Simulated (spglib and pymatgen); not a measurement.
Space group P4/mcc (No. 124); a = b = 6.2529 Å, c = 4.9694 Å, α = β = γ = 90.00°

```json
[
 {"atom": "Nb", "site": "8m", "symmetry": "m..", "x": "0.1553", "y": "0.3369", "z": "0.0000"},
 {"atom": "Si", "site": "2c", "symmetry": "422", "x": "0.5000", "y": "0.5000", "z": "0.2500"},
 {"atom": "Ni", "site": "2a", "symmetry": "422", "x": "0.0000", "y": "0.0000", "z": "0.2500"}
]
```

**Question.** Generate every atomic position in the conventional cell.

**Answer.** 12 atoms, in fractional coordinates:

```json
[
 {"atom": "Nb", "x": "0.1553", "y": "0.3369", "z": "0.0000"},
 {"atom": "Nb", "x": "0.1553", "y": "0.6631", "z": "0.5000"},
 {"atom": "Nb", "x": "0.3369", "y": "0.1553", "z": "0.5000"},
 {"atom": "Nb", "x": "0.3369", "y": "0.8447", "z": "0.0000"},
 {"atom": "Nb", "x": "0.6631", "y": "0.1553", "z": "0.0000"},
 {"atom": "Nb", "x": "0.6631", "y": "0.8447", "z": "0.5000"},
 {"atom": "Nb", "x": "0.8447", "y": "0.3369", "z": "0.5000"},
 {"atom": "Nb", "x": "0.8447", "y": "0.6631", "z": "0.0000"},
 {"atom": "Si", "x": "0.5000", "y": "0.5000", "z": "0.2500"},
 {"atom": "Si", "x": "0.5000", "y": "0.5000", "z": "0.7500"},
 {"atom": "Ni", "x": "0.0000", "y": "0.0000", "z": "0.2500"},
 {"atom": "Ni", "x": "0.0000", "y": "0.0000", "z": "0.7500"}
]
```

Structure: Materials Project mp-22396, relaxed with DFT. Worked out with spglib and pymatgen to 0.01 Å.
